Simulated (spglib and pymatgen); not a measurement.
GdGaO3: a form to analyse

```yaml
crystal:
  lattice:
    - [5.61965, 0.00000, 0.00000]
    - [0.00000, 7.70335, 0.00000]
    - [0.00000, 0.00000, 5.37317]
  atoms:
    - { symbol: Gd, position: [0.93692, 0.75000, 0.01692] }
    - { symbol: Gd, position: [0.06308, 0.25000, 0.98308] }
    - { symbol: Gd, position: [0.56308, 0.25000, 0.51692] }
    - { symbol: Gd, position: [0.43692, 0.75000, 0.48308] }
    - { symbol: Ga, position: [0.50000, 0.50000, 0.00000] }
    - { symbol: Ga, position: [0.00000, 0.50000, 0.50000] }
    - { symbol: Ga, position: [0.00000, 0.00000, 0.50000] }
    - { symbol: Ga, position: [0.50000, 0.00000, 0.00000] }
    - { symbol: O, position: [0.30102, 0.44709, 0.69872] }
    - { symbol: O, position: [0.69898, 0.55291, 0.30128] }
    - { symbol: O, position: [0.19898, 0.55291, 0.19872] }
    - { symbol: O, position: [0.80102, 0.44709, 0.80128] }
    - { symbol: O, position: [0.80102, 0.05291, 0.80128] }
    - { symbol: O, position: [0.19898, 0.94709, 0.19872] }
    - { symbol: O, position: [0.69898, 0.94709, 0.30128] }
    - { symbol: O, position: [0.30102, 0.05291, 0.69872] }
    - { symbol: O, position: [0.46767, 0.25000, 0.10197] }
    - { symbol: O, position: [0.53233, 0.75000, 0.89803] }
    - { symbol: O, position: [0.03233, 0.75000, 0.60197] }
    - { symbol: O, position: [0.96767, 0.25000, 0.39803] }
```

Problem. Compute the reciprocal basis b1, b2, b3 (a_i·b_j = 2π δ_ij).

Solution. rows in 1/Å:
```
1.1181  0.0000  0.0000
0.0000  0.8156  0.0000
0.0000  0.0000  1.1694
```

Zone volume 1.066 Å⁻³.

Problem. How many irreducible k-points remain of a Γ-centred 4×4×4 mesh, with time reversal?

Solution. 27 of 64.

Coordinates from mp-18656 of the Materials Project (computed, not measured). (spglib and pymatgen; tolerance 0.01 Å.)
